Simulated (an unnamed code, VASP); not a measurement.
# Ti8N7O (random alloy of the rock-salt TiN-TiO line, x = 0.125): VASP beside the unnamed code, part 2 of 2

Wanted: the spread between two codes on one cell, functional and k mesh. Of the first pair: The structure shown is the start of the unnamed-code relaxation below; VASP solves that cell, so the two are compared at the walk's first step.

VASP 6.6.1 and the unnamed code.

So far: Starting point; the unnamed code: relaxation, PBE.

## Step 3: VASP: single point, PBE, start cell, pair 1

Level of this step: PBE, no spin polarisation; plane waves and PAW (Ti_sv, N, O) (VASP).

The same cell, functional, mesh and smearing now go to VASP, with its own data sets.

Lines of VASP's logs that name or quote its potential files are left out.

INCAR reads:

```
SYSTEM = Ti8N7O
PREC = Accurate
ENCUT = 520
EDIFF = 1E-06
NELM = 120
ISMEAR = -1
SIGMA = 0.1
LREAL = Auto
ALGO = Normal
GGA = PE
NBANDS = 320
LASPH = .TRUE.
LORBIT = 11
LWAVE = .FALSE.
LCHARG = .FALSE.
ISIF = 2
GGA_COMPAT = .FALSE.
KPAR = 8
```

POSCAR reads:

```
Ti8N7O
1.0
    8.5075000000      0.0000000000      0.0000000000
    0.0000000000      8.5075000000      0.0000000000
    0.0000000000      0.0000000000      8.5075000000
Ti N O
32 28 4
Direct
    0.0038201587      0.9985542169      0.9987657949
    0.0041022627      0.2482045254      0.2507552160
    0.2492389068      0.9990949163      0.2526711725
    0.2500969733      0.2513664414      0.9974140464
    0.0021157802      0.9983896562      0.4997120188
    0.9983661475      0.2490743462      0.7483749633
    0.2473699677      0.0005524537      0.7538995004
    0.2482397884      0.2539759036      0.5001234205
    0.0002821040      0.5014516603      0.0007052601
    0.9995063180      0.7513840729      0.2519659124
    0.2482280341      0.5029444608      0.2512136350
    0.2526594182      0.7535703791      0.0051366441
    0.0003761387      0.5020628857      0.5007346459
    0.0005406994      0.7517954746      0.7494798707
    0.2504731120      0.5002762269      0.7484219806
    0.2528239788      0.7504437261      0.4991243021
    0.4991948281      0.0001057890      0.9985424625
    0.5009462239      0.2514017044      0.2474287393
    0.7493740817      0.0000822803      0.2467704966
    0.7508198648      0.2469115486      0.9999059653
    0.4999353512      0.9981780782      0.5029914781
    0.5038260359      0.2507904790      0.7471760212
    0.7471054952      0.0012929768      0.7518542463
    0.7518895093      0.2501087276      0.4995592125
    0.5012400823      0.5003232442      0.0001763150
    0.4992653541      0.7442844549      0.2524360858
    0.7496796944      0.4997237731      0.2500382016
    0.7505847781      0.7493035557      0.0011636791
    0.5051542756      0.4955392301      0.4984778137
    0.5000999118      0.7494681164      0.7531354687
    0.7470114605      0.5007346459      0.7511842492
    0.7513253012      0.7505730238      0.5006641199
    0.2474757567      0.0020334999      0.9945930062
    0.2494152219      0.2534352042      0.2451601528
    0.9974140464      0.9995885983      0.2479459301
    0.0026917426      0.2521187188      0.0011754334
    0.2478048780      0.9993652659      0.5012518366
    0.2480047017      0.2484161034      0.7499735527
    0.0017396415      0.9995533353      0.7479047899
    0.9984954452      0.2504496033      0.5049426976
    0.2491683808      0.4973141346      0.9991771966
    0.2521892448      0.7506670585      0.2520834558
    0.9967205407      0.7466118131      0.9988128122
    0.2452541875      0.4992771084      0.5019453423
    0.2495327652      0.7504437261      0.7509609168
    0.9984954452      0.7509961798      0.5001821922
    0.7516426682      0.9989538642      0.0028798119
    0.7503967088      0.2517425801      0.2477578607
    0.5007346459      0.0019864825      0.2479811931
    0.4961974728      0.2526359095      0.0009638554
    0.7546165148      0.9956273876      0.5029091978
    0.4985248310      0.0012224508      0.7473053188
    0.7514545989      0.5005465766      0.0015985895
    0.7551454599      0.7510431972      0.2497560976
    0.4973611519      0.4987834264      0.2476638260
    0.4995944755      0.7523244196      0.0005054364
    0.7521245959      0.5059418160      0.4994181604
    0.7493153100      0.7515956509      0.7492447840
    0.5030384954      0.4997355275      0.7485512783
    0.4998295622      0.7527240670      0.5008756979
    0.9992947399      0.5011460476      0.2498148692
    0.0008933294      0.5002879812      0.7526652953
    0.7520305613      0.2495680282      0.7485747870
    0.4997590361      0.2520364384      0.5017572730
```

KPOINTS reads:

```
Automatic mesh
0
Gamma
2 2 2
0 0 0
```

Potentials, in the order of the species: Ti_sv, N and O (PBE family, release 64).

Run with:

```
$ mpirun -np 8 vasp_std
```

Numbers of over 12 decimals in the logs are rounded to 6 here.

The program printed:

```text
[banner, memory and clock lines left out]
running    8 mpi-ranks, on    1 nodes
[...]
|                                                                             |
|           W    W    AA    RRRRR   N    N  II  N    N   GGGG   !!!           |
|           W    W   A  A   R    R  NN   N  II  NN   N  G    G  !!!           |
|           W    W  A    A  R    R  N N  N  II  N N  N  G       !!!           |
|           W WW W  AAAAAA  RRRRR   N  N N  II  N  N N  G  GGG   !            |
|           WW  WW  A    A  R   R   N   NN  II  N   NN  G    G                |
|           W    W  A    A  R    R  N    N  II  N    N   GGGG   !!!           |
|                                                                             |
|     For optimal performance we recommend to set                             |
|       NCORE = 2 up to number-of-cores-per-socket                            |
|     NCORE specifies how many cores store one orbital (NPAR=cpu/NCORE).      |
|     This setting can greatly improve the performance of VASP for DFT.       |
|     The default, NCORE=1 might be grossly inefficient on modern             |
|     multi-core architectures or massively parallel machines. Do your        |
|     Unfortunately you need to use the default for GW and RPA                |
|     calculations (for HF NCORE is supported but not extensively tested      |
|     yet).                                                                   |
|                                                                             |

 LDA part: xc-table for (Slater+PW92), standard interpolation
 POSCAR, INCAR and KPOINTS ok, starting setup
[...]
entering main loop
       N       E                     dE             d eps       ncg     rms          rms(c)
DAV:   1     0.956361579344E+04    0.95636E+04   -0.25153E+05  5128   0.218E+03
DAV:   2     0.139293788050E+04   -0.81707E+04   -0.79535E+04  5120   0.716E+02
DAV:   3    -0.528332645657E+03   -0.19213E+04   -0.18610E+04  6792   0.281E+02
DAV:   4    -0.762550753155E+03   -0.23422E+03   -0.22911E+03  7448   0.959E+01
[...]
DAV:  21    -0.620671996179E+03   -0.47446E-06   -0.36287E-05  7000   0.291E-02    0.108E-02
DAV:  22    -0.620671997693E+03   -0.15143E-05   -0.78056E-06  5616   0.120E-02    0.611E-03
DAV:  23    -0.620671997957E+03   -0.26380E-06   -0.39806E-06  4536   0.886E-03
   1 F= -.62067200E+03 E0= -.62030173E+03  d E =-.740528E+00
```

From OUTCAR (step 3):

```text
  Total       -0.2791947     -0.1756090     -0.5697326      0.1703278     -0.2107016      0.1707128
  in kB       -0.7264603     -0.4569318     -1.4824353      0.4431902     -0.5482422      0.4441920
  external PRESSURE =      -0.8886091 kB  Pullay stress =       0.0000000 kB

 POSITION                                       TOTAL-FORCE (eV/Angst)
 -----------------------------------------------------------------------------------
      0.03250      8.49520      8.49700        -0.445627      0.083225      0.000112
      0.03490      2.11160      2.13330        -0.447422     -0.897075      0.076970
      2.12040      8.49980      2.14960         0.167041      0.217570     -0.356875
      2.12770      2.13850      8.48550        -0.129047     -0.034110      0.098975
      0.01800      8.49380      4.25130        -0.163679      0.146072      0.046106
      8.49360      2.11900      6.36680         1.217680     -1.020370      0.299558
      2.10450      0.00470      6.41380         0.369305     -0.051064     -0.727833
      2.11190      2.16070      4.25480        -1.079783     -0.358916     -0.019624
      0.00240      4.26610      0.00600        -0.022410     -0.158421     -0.037828
      8.50330      6.39240      2.14360         0.217114      0.995023     -0.154718
      2.11180      4.27880      2.13720         1.133421     -0.233708     -0.037352
      2.14950      6.41100      0.04370        -0.346486     -0.477657     -0.410198
      0.00320      4.27130      4.26000        -0.294009     -0.110216      0.027249
      0.00460      6.39590      6.37620        -0.055036      0.854969     -0.018028
[...]
-----------------------------------------------------------------------------------
    total drift:                               -0.076343     -0.044660      0.040233

  FREE ENERGIE OF THE ION-ELECTRON SYSTEM (eV)
  ---------------------------------------------------
  free  energy   TOTEN  =      -620.6719979570 eV

  energy  without entropy=     -619.9314703083  energy(sigma->0) =     -620.30173413

[... 1 further part left out ...]
```

This run has no spin polarisation, so a moment on Ti, if there is one, isn't seen. The k-mesh is coarse for a metal.

## Step 4: Comparison

Known differences besides the potentials themselves: the cutoff is 420 eV in the unnamed code and 520 eV in VASP (PREC = Accurate, projectors in real space). Total energies have different zeros and are not compared.

Forces on 9 of the 64 atoms, those with the largest forces and the largest differences (eV/Å; atoms numbered as in POSCAR):

```
atom         unnamed x, y, z            VASP x, y, z
 Ti6    1.213, -1.005, 0.300    1.218, -1.020, 0.300
Ti11   1.137, -0.242, -0.046   1.133, -0.234, -0.037
Ti15    1.135, -0.074, 0.180    1.143, -0.073, 0.201
Ti22    -1.311, 0.020, 1.421    -1.322, 0.021, 1.435
Ti23    0.309, -1.175, 0.009    0.305, -1.172, 0.020
Ti24    0.912, 0.029, -1.085    0.899, 0.027, -1.097
Ti25  -0.093, -0.002, -0.110  -0.121, -0.005, -0.114
Ti29    -0.388, 1.621, 0.114    -0.399, 1.636, 0.116
Ti31   -0.622, 1.007, -0.062   -0.627, 1.022, -0.057
```

The forces differ by 6.3 meV/Å r.m.s., which is 1.5 % of the r.m.s. force of 0.436 eV/Å (both taken over all components).

## Step 5: unnamed code: relaxation, PBE

This run makes the geometry at which the two programs are then compared. The cell compared in this pair holds 616.86 Å³, against 615.75 Å³ for the pair before.

The structure compared here is the end of the unnamed-code relaxation.

This is the run of step 2 again, met here at its other cell.

## Step 6: VASP: single point, PBE, relaxed cell, pair 2

The same cell, functional, mesh and smearing now go to VASP, with its own data sets.

INCAR: that of step 3 with these lines changed.

```diff
@@ -2,3 +2,3 @@
 PREC = Accurate
-ENCUT = 520
+ENCUT = 600
 EDIFF = 1E-06
```

POSCAR reads:

```
Ti8N7O
1.0
    8.5195560000     -0.0037720000     -0.0032770000
   -0.0037720000      8.5135810000      0.0004630000
   -0.0032770000      0.0004630000      8.5046700000
Ti N O
32 28 4
Direct
    0.9993200000      0.0005400000      0.9989700000
    0.0028100000      0.2372900000      0.2478700000
    0.2556500000      0.0006600000      0.2512300000
    0.2458000000      0.2523900000      0.0021200000
    0.9997000000      0.9991600000      0.5010700000
    0.0106100000      0.2385700000      0.7520300000
    0.2543500000      0.9988900000      0.7491500000
    0.2377100000      0.2528100000      0.4982800000
    0.9986600000      0.4998000000      0.9998600000
    0.0012500000      0.7625500000      0.2491600000
    0.2633200000      0.4998100000      0.2513000000
    0.2455000000      0.7477200000      0.0011800000
    0.9993600000      0.5018700000      0.5002000000
    0.0024200000      0.7612500000      0.7510200000
    0.2622100000      0.5012700000      0.7491300000
    0.2446200000      0.7482600000      0.4991900000
    0.5011300000      0.9983500000      0.9987900000
    0.4984400000      0.2474000000      0.2384500000
    0.7450300000      0.9993500000      0.2505600000
    0.7546900000      0.2520200000      0.0116500000
    0.5010800000      0.9877500000      0.5014800000
    0.4899100000      0.2480200000      0.7621600000
    0.7461500000      0.9886900000      0.7495300000
    0.7629500000      0.2520400000      0.4880300000
    0.5010100000      0.5023900000      0.9995100000
    0.4990500000      0.7529900000      0.2468600000
    0.7368500000      0.5016700000      0.2507500000
    0.7545100000      0.7485500000      0.0028900000
    0.5008000000      0.5137500000      0.5007200000
    0.4970600000      0.7524200000      0.7537900000
    0.7375600000      0.5121100000      0.7493700000
    0.7559000000      0.7493200000      0.4969800000
    0.2503600000      0.9995500000      0.0005400000
    0.2503100000      0.2508300000      0.2508300000
    0.0007500000      0.9998500000      0.2497800000
    0.9995900000      0.2505000000      0.9993500000
    0.2515100000      0.0012300000      0.4998800000
    0.2503000000      0.2501900000      0.7499500000
    0.0001100000      0.0005200000      0.7501900000
    0.9998400000      0.2514100000      0.5000200000
    0.2490100000      0.5005700000      0.0002500000
    0.2494000000      0.7496500000      0.2499100000
    0.0001300000      0.7497300000      0.0001300000
    0.2503600000      0.4996700000      0.5002100000
    0.2493400000      0.7497500000      0.7504600000
    0.0003000000      0.7497300000      0.5000100000
    0.7501000000      0.0011400000      0.9989700000
    0.7515200000      0.2514600000      0.2505400000
    0.5002700000      0.0010600000      0.2510600000
    0.5003200000      0.2498400000      0.9996500000
    0.7494200000      0.0026600000      0.5009500000
    0.5007800000      0.0018700000      0.7493200000
    0.7506400000      0.4995700000      0.9987900000
    0.7509500000      0.7496800000      0.2498100000
    0.4999800000      0.4994500000      0.2514100000
    0.4996800000      0.7506600000      0.0004600000
    0.7498600000      0.4986800000      0.5010800000
    0.7499500000      0.7498500000      0.7501700000
    0.5003900000      0.4990200000      0.7490100000
    0.4999800000      0.7508000000      0.5000100000
    0.0004700000      0.5007200000      0.2499700000
    0.9981500000      0.4983500000      0.7501100000
    0.7504400000      0.2522000000      0.7481600000
    0.5024400000      0.2502800000      0.5021100000
```

KPOINTS is that of step 3.

Run with:

```
$ mpirun -np 8 vasp_std
```

The program printed:

```text
[banner, memory and clock lines left out]
running    8 mpi-ranks, on    1 nodes
[...]
[... a notice as in an earlier step ...]

 LDA part: xc-table for (Slater+PW92), standard interpolation
 POSCAR, INCAR and KPOINTS ok, starting setup
[...]
entering main loop
       N       E                     dE             d eps       ncg     rms          rms(c)
DAV:   1     0.100802858224E+05    0.10080E+05   -0.27464E+05  5128   0.240E+03
DAV:   2     0.152375787362E+04   -0.85565E+04   -0.83407E+04  5120   0.765E+02
DAV:   3    -0.501218373450E+03   -0.20250E+04   -0.19567E+04  6744   0.296E+02
DAV:   4    -0.761893912161E+03   -0.26068E+03   -0.25597E+03  7472   0.103E+02
[...]
DAV:  21    -0.622424991260E+03    0.19812E-07   -0.30229E-05  7320   0.215E-02    0.127E-02
DAV:  22    -0.622424992667E+03   -0.14072E-05   -0.15031E-05  6624   0.175E-02    0.849E-03
DAV:  23    -0.622424993165E+03   -0.49783E-06   -0.49657E-06  5080   0.988E-03
   1 F= -.62242499E+03 E0= -.62209634E+03  d E =-.657305E+00
```

From OUTCAR (step 6):

```text
  Total        1.2389118      1.2507074      1.2630167      0.0227397     -0.0066457      0.0113169
  in kB        3.2178398      3.2484767      3.2804478      0.0590622     -0.0172609      0.0293934
  external PRESSURE =       3.2489214 kB  Pullay stress =       0.0000000 kB

 POSITION                                       TOTAL-FORCE (eV/Angst)
 -----------------------------------------------------------------------------------
      8.51049      0.00129      8.49264         0.001434      0.003093     -0.003293
      0.02223      2.02029      2.10815         0.002669      0.011497      0.001279
      2.17720      0.00477      2.13579        -0.011194     -0.000189     -0.000804
      2.09315      2.14782      0.01734        -0.001943     -0.003599     -0.000024
      8.51159      8.50289      4.25862         0.002962     -0.001593      0.005731
      0.08703      2.03139      6.39584        -0.005621      0.007351     -0.002815
      2.16073      8.50352      6.37090        -0.002207      0.000776      0.002063
      2.02260      2.15165      4.23705         0.011162     -0.001780     -0.002962
      8.50298      4.25178      8.50044         0.010284     -0.005769      0.002276
      0.00696      6.49214      2.11937         0.008394     -0.009747     -0.000632
      2.24066      4.25430      2.13659        -0.012800     -0.000528      0.000554
      2.08873      6.36485      0.00958        -0.006038      0.002677     -0.002796
      8.51057      4.26917      4.25099         0.009345      0.000538     -0.002114
      0.01528      6.48130      6.38752         0.011184     -0.007005      0.000679
[...]
-----------------------------------------------------------------------------------
    total drift:                               -0.002425     -0.003450      0.001530

  FREE ENERGIE OF THE ION-ELECTRON SYSTEM (eV)
  ---------------------------------------------------
  free  energy   TOTEN  =      -622.4249931651 eV

  energy  without entropy=     -621.7676879065  energy(sigma->0) =     -622.09634054

[... 3 further parts left out ...]
[key lines of the parts left out:]
E-fermi :  11.3161
```

The run ends at a pressure of 0.32 GPa, with forces up to 0.019 eV/Å.

## Step 7: Differences

What differs besides the data sets and the points named for the pairs above, as far as they apply: the cutoff is 420 eV in the unnamed code and 600 eV in VASP (PREC = Accurate, projectors in real space). Total energies have different zeros and are not compared.

The two programs side by side:

```
      quantity  unnamed  VASP  difference
pressure (GPa)    0.02  0.32       -0.31
```

The largest component of a force difference here is 15 meV/Å.

## Step 8: Outcome

```
r.m.s. force difference (single point, PBE, start cell, pair 1)  : 1.5 % of the r.m.s. force
difference in pressure (single point, PBE, relaxed cell, pair 2) : -0.31 GPa
```

**Reading.** The r.m.s. force difference is 1.5 % of the r.m.s. force (single point, PBE, start cell, pair 1), within the 3 % picked in this series as the mark of a large difference. How closely two codes agree says nothing of how well the functional describes the real material.

[Lines on the potential files, build, host, timing and source positions are cut from VASP's logs without a mark.]

[Logs are printed without paths, hosts, clocks, repeated set-up lines and the standing remarks that a program may print on its own settings, such as how far it seeks lower states.]

[Hosts, paths, dates, database ids (printed as entryN), source tags and the programs' standing remarks are cut or masked in the printed files.]

[VASP runs that did not converge can be left out without a line of their own.]
